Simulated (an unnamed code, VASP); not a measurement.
# KZnIF2 in two plane-wave programs, part 2 of 2

Wanted: the spread between two codes on one cell, functional and k mesh. The cell is generated by rule, not measured, and may not be a known phase. The cell is taken from a series of runs on this material, whose earlier steps may have relaxed, scaled, displaced or heated it; both programs get it as it stands.

VASP 6.6.1 and the unnamed code.

So far: Set-up; VASP: relaxation of cell and atoms, PBEsol.

The structure was built from a prototype and need not be the compound's stable phase.

## 3. The unnamed code: relaxation of cell and atoms, PBEsol

Level of this step: the unnamed code beside VASP: Kohn-Sham DFT, plane waves, PBEsol (unnamed code).

The unnamed code runs on its default PAW (the set named soft_2) files.

The same cell, functional and mesh now go to the unnamed code, which takes its cutoff from its data sets.

File input.yaml:

```yaml
crystal:
  lattice:
    - [4.3823041634, 0.0, 0.0]
    - [0.0, 5.3211927339, 0.0]
    - [0.0, 0.0, 4.3823041634]
  atoms:
    - { symbol: K, position: [0.0, 0.0, 0.0] }
    - { symbol: Zn, position: [0.5, 0.5, 0.5] }
    - { symbol: F, position: [0.5, 0.5, 0.0] }
    - { symbol: F, position: [0.0, 0.5, 0.5] }
    - { symbol: I, position: [0.5, 0.0, 0.5] }
kpoints:
  mp_grid: { grid: [6, 4, 6] }
hamiltonian:
  xc: pbesol
scf:
  occupations: { method: fixed }
output:
  forces: true
  stress: true
  eigenvalues: true
relax:
  adjacent_minimum: "off"
  f_tol: 0.001
  max_steps: 60
  cell: { stress_tol: 0.01 }
```

Launch:

```console
$ dft run input.yaml --threads 8 --pin off --max-ram 14336MiB --backend cpu --events-out ev --progress --plain --runs-dir out
```

Numbers of over 12 decimals in the logs are rounded to 6 here.

What it wrote:

```text
Engine: dft, aarch64-unknown-linux-gnu
Pseudopotentials: kind: paw
Pseudopotential: K, paw, valence charge 9, recommended cutoff 420 eV (normal), K.paw
Pseudopotential: Zn, paw, valence charge 12, recommended cutoff 420 eV (normal), Zn.paw
Pseudopotential: F, paw, valence charge 7, recommended cutoff 420 eV (normal), F.paw
Pseudopotential: I, paw, valence charge 17, recommended cutoff 420 eV (normal), I.paw
Functional definition: PBEsol
  exchange = pbesol_x
  correlation = pbesol_c
Crystal: 5 atoms, lattice volume = 102.191 Å³
Basis set: ecut = 420 eV, 2033 PW (Γ), exchange–correlation on 60×72×60 points (8 copies of the dense FFT grid, shifted against one another)
Bands: 32, of which v1, the nominal top of the filled ones, is band 26 counted from 1 (25 counted from 0)
Symmetry: 16 space group operations
Space group: P4/mmm (ITA 123), of the structure as read, at distance tolerance 4.7e-5 Å
k-points: 30 of 144
Non-local potential: K, projectors of the file, l = 0: 3, l = 1: 2, l = 2: 2
Non-local potential: Zn, projectors of the file, l = 0: 2, l = 1: 2, l = 2: 3, l = 3: 1
Non-local potential: F, projectors of the file, l = 0: 2, l = 1: 2, l = 2: 1
Non-local potential: I, projectors of the file, l = 0: 2, l = 1: 2, l = 2: 2, l = 3: 2
PAW form: soft (Blöchl's): semilocal exchange-correlation on the pseudo side does not see the compensation charge
PAW frozen core: K, regenerated for the run's functional, and the local potential with it (the file was generated under x = pbe(κ = 0.804, μ = 0.219515), c = pbe(β = 0.066725))
PAW frozen core: Zn, regenerated for the run's functional, and the local potential with it (the file was generated under x = pbe(κ = 0.804, μ = 0.219515), c = pbe(β = 0.066725))
PAW frozen core: F, regenerated for the run's functional, and the local potential with it (the file was generated under x = pbe(κ = 0.804, μ = 0.219515), c = pbe(β = 0.066725))
PAW frozen core: I, regenerated for the run's functional, and the local potential with it (the file was generated under x = pbe(κ = 0.804, μ = 0.219515), c = pbe(β = 0.066725))
PAW one-centre angular grid: K, 110 points (default); XC on 64 Gauss nodes
PAW one-centre angular grid: Zn, 590 points (default); XC on 64 Gauss nodes
PAW one-centre angular grid: F, 110 points (default); XC on 64 Gauss nodes
PAW one-centre angular grid: I, 590 points (default); XC on 64 Gauss nodes
Initial density: superposition of atomic densities (neutral atoms: chi_scale 0, normalization atom), corrected by the library's trained network
Initial wavefunctions: pseudopotential atomic-orbital guess
Functional: x = pbesol(κ = 0.804, μ = 0.123457), c = pbesol(β = 0.046)
SCF iter   1: F=—  HF=-13833.051152 eV  |F-HF|=—  |Δ(HF+E_count)|=         —  Δρ=9.74e-3  dr2=6.31e-2  ethr=1.77e-3  ⟨swp⟩=5.2  Hψ=3884  notcnv=0  defer=111
preconditioner: auto → Resta (q_TF=auto, 2.438 Å⁻¹)  ε∞=3.9  [insulator: Δε(μ)=1.599 eV  Ē_g=13.565 eV  n_scr=28 (ndim 8)  ℏωp=23.2 eV  f_vac=0.101  ε∞_Penn≈3.9]
SCF iter   2: F=—  HF=-13833.034314 eV  |F-HF|=—  |Δ(HF+E_count)|=   1.68e-2  Δρ=2.65e-3  dr2=4.31e-3  ethr=1.21e-4  ⟨swp⟩=2.4  Hψ=1884  notcnv=0  defer=118
SCF iter   3: F=—  HF=-13833.033443 eV  |F-HF|=—  |Δ(HF+E_count)|=   8.71e-4  Δρ=9.21e-4  dr2=9.02e-4  ethr=8.30e-6  ⟨swp⟩=2.3  Hψ=1597  notcnv=0  defer=119
SCF iter   4: F=—  HF=-13833.033438 eV  |F-HF|=—  |Δ(HF+E_count)|=   4.11e-6  Δρ=2.18e-4  dr2=7.17e-5  ethr=1.73e-6  ⟨swp⟩=2.0  Hψ=1507  notcnv=0  defer=119
SCF iter   5: F=—  HF=-13833.033590 eV  |F-HF|=—  |Δ(HF+E_count)|=   1.52e-4  Δρ=1.93e-4  dr2=2.36e-5  ethr=1.38e-7  ⟨swp⟩=2.0  Hψ=1345  notcnv=0  defer=115
SCF iter   6: F=—  HF=-13833.033580 eV  |F-HF|=—  |Δ(HF+E_count)|=   1.03e-5  Δρ=2.95e-5  dr2=1.67e-6  ethr=4.53e-8  ⟨swp⟩=2.0  Hψ=1300  notcnv=0  defer=117
SCF iter   7: F=—  HF=-13833.033580 eV  |F-HF|=—  |Δ(HF+E_count)|=   3.35e-7  Δρ=1.18e-5  dr2=1.53e-7  ethr=3.22e-9  ⟨swp⟩=2.0  Hψ=1690  notcnv=0  defer=117
SCF iter   8: F=-13833.033580 eV  HF=-13833.033580 eV  |F-HF|=2.57e-9  |Δ(HF+E_count)|=   1.35e-8  Δρ=3.97e-6  dr2=1.30e-8  ethr=1.92e-10  ⟨swp⟩=12.8  Hψ=5723  notcnv=0
SCF 1 converged in 8 iterations: F = -13833.033580 eV  dr2 = 1.30e-8
  greatest PAW one-centre occupation: 0.999 electrons in one spin orbital (limit 2), on the I atom at site 4 (counted from 0), in its partial waves of l = 2
relax step   1: F+E_penalty+E_count = -13833.03358021 eV  Δ(F+E_penalty+E_count) = +0.000e0 eV  max|allowed force component| = 2.793e-29 eV/Å  Δτ_max = 0.0000 Å  P = +0.001 GPa  Ω = 102.191 Å³  (8 SCF iters, dr2 threshold 1.00e-7 eV, accepted)
[...]
relax step   2: F+E_penalty+E_count = -13833.03355639 eV  Δ(F+E_penalty+E_count) = +2.381e-5 eV  max|allowed force component| = 1.262e-29 eV/Å  Δτ_max = 0.0000 Å  P = -0.004 GPa  Ω = 102.205 Å³  energy of the carried Pulay correction = -2.763e-5 eV  (4 SCF iters, dr2 threshold 1.95e-9 eV, accepted)
[...]
relax step   3: F+E_penalty+E_count = -13833.03359394 eV  Δ(F+E_penalty+E_count) = -3.754e-5 eV  max|allowed force component| = 5.128e-30 eV/Å  Δτ_max = 0.0000 Å  P = -0.004 GPa  Ω = 102.205 Å³  stress off target by 9.84e-3 GPa  SCF on the basis re-selected at this cell (its energy is not comparable with the rows above)  (7 SCF iters)
basis re-selected at this cell: Δ(F+E_penalty+E_count) = -3.754e-5 eV, ΔP = +0.000 GPa vs the last step (what re-selecting the basis moved, of the pressure what is left beyond the Pulay correction that the steps carried, after the strain that the cell walked since its last selection, with what the two solves' SCF thresholds leave and, on support functions, any second-order correction that the steps lacked; it is no m [...]
SCF converged after 7 iterations
Free energy (F): -13833.033594 eV
Harris-Foulkes:  -13833.033594 eV  (|F-HF|=7.28e-12)
Internal energy: -13833.033594 eV  (E = F + TS)
E sigma→0 (E₀):  -13833.033594 eV
Fermi energy:    4.266969 eV
--- Per-component energies (eV) ---
  E_band       = -522.331053
  E_kinetic    = 985.518065
  E_local      = -5578.856606  (includes V_loc(G=0)·N_el)
  E_nonlocal   = 695.069838
  E_hartree    = 2453.961473
  E_xc         = -552.148513
  E_vxc        = -545.712219  (∫ρ·V_xc dr)
  E_paw        = -7683.417421  (= ΣΔE_a)
  E_vpaw       = -986.276576  (= ΣTr[D̂ρ^β])
  E_aug_tail   = 0.003524  (compensation charges beyond the density's cutoff)
  E_ewald      = -4154.566221
  E_core_change = 1.402267  (= ΣΔE_core)
  E_smearing   = -0.000000  (= −TS)
  E_closure    = 0.000000  (closes the sum)
  Σ components = -13833.033594   (vs F -13833.033594, Δ=0.00e0)
--- Forces (eV/Å), atoms counted from 1 ---
  atom   1  K     -0.00000000     0.00000000     0.00000000
  atom   2  Zn     0.00000000     0.00000000     0.00000000
  atom   3  F      0.00000000    -0.00000000     0.00000000
  atom   4  F     -0.00000000     0.00000000    -0.00000000
  atom   5  I      0.00000000    -0.00000000    -0.00000000
  max |Σ_I F_I| component: 5.92e-30 eV/Å
--- Stress (GPa, compression-positive) ---
       -0.009837      -0.000000       0.000000
       -0.000000       0.008761      -0.000000
        0.000000      -0.000000      -0.009837
  P = ⅓ Tr σ = -0.0036 GPa (-0.036 kbar)
--- Band table (eV; the first three rows and the last of 30) ---
  k-point 0: bands = [... 22 lower, 2.8568, 3.6505, 4.0965, 4.0965, 5.9435, 9.4554, 10.3205, 12.0527, ... 2 higher]
  k-point 1: bands = [... 22 lower, 2.8450, 3.5734, 3.6025, 3.9660, 6.4190, 9.9446, 10.9705, 12.5165, ... 2 higher]
  k-point 2: bands = [... 22 lower, 2.8195, 2.9296, 3.4138, 3.7274, 7.4289, 10.9674, 11.8607, 12.6475, ... 2 higher]
  k-point 29: bands = [... 22 lower, 3.3250, 3.8740, 3.8740, 4.2670, 9.7487, 9.7487, 11.0651, 11.4349, ... 2 higher]
--- Relaxed structure (2 steps of the walk, 2 accepted, 1 SCFs on fresh bases) ---
  F+E_penalty+E_count = -13833.03359394 eV   max|allowed force component| = 5.128e-30 eV/Å   (the final SCF, on the basis selected at the relaxed cell)
  cell:  # Å, volume = 102.2050 Å³
    - [4.382029, 0.0, 0]
    - [0.0, 5.322575, 0.0]
    - [0, 0.0, 4.382029]
  atoms:
    - { symbol: K, position: [0, 0.0, 0] }
    - { symbol: Zn, position: [0.5, 0.5, 0.5] }
    - { symbol: F, position: [0.5, 0.5, 0] }
    - { symbol: F, position: [0, 0.5, 0.5] }
    - { symbol: I, position: [0.5, 0.0, 0.5] }
```

Elapsed: 2.5 s, on 8 threads of Arm Neoverse V2, shared host; peak memory 0.57 GiB.

## 4. Side by side

Known differences besides the potentials themselves: fixed occupations in the unnamed code, narrow Gaussian smearing in VASP; the data sets hold 52 valence electrons in the unnamed code (on its default PAW (the set named soft_2) files) and 42 in VASP; the cutoff is 420 eV in the unnamed code and 600 eV in VASP; the unnamed code makes its cores anew for this functional, VASP keeps those of its PBE data sets; the unnamed code adds a Pulay correction to the stress that steers its cell, VASP none. Total energies have different zeros and are not compared.

The two programs side by side:

```
                                         quantity  unnamed   VASP  difference
                                      volume (Å³)  102.21  102.34     -0.13 %
edge a after relaxation, in the typed setting (Å)   4.382   4.387     -0.12 %
edge b after relaxation, in the typed setting (Å)   5.323   5.317     +0.11 %
```

## 5. Results

```
difference in volume (relaxation of cell and atoms, PBEsol) : -0.13 %
```

**Reading.** The difference in volume is -0.13 % (relaxation of cell and atoms, PBEsol), within the 1.2 % picked in this series as the mark of a large difference, as far as the stopping tolerances let one tell. The data sets hold unlike numbers of valence electrons (52 in the unnamed code and 42 in VASP), so part of the differences may come from the potentials. How closely two codes agree says nothing of how well the functional describes the real material.

[Lines on the potential files, build, host, timing and source positions are cut from VASP's logs without a mark.]

[Logs are printed without paths, hosts, clocks, repeated set-up lines and the standing remarks that a program may print on its own settings, such as how far it seeks lower states.]

[Hosts, paths, dates, database ids (printed as entryN), source tags and the programs' standing remarks are cut or masked in the printed files.]

[VASP runs that did not converge can be left out without a line of their own.]
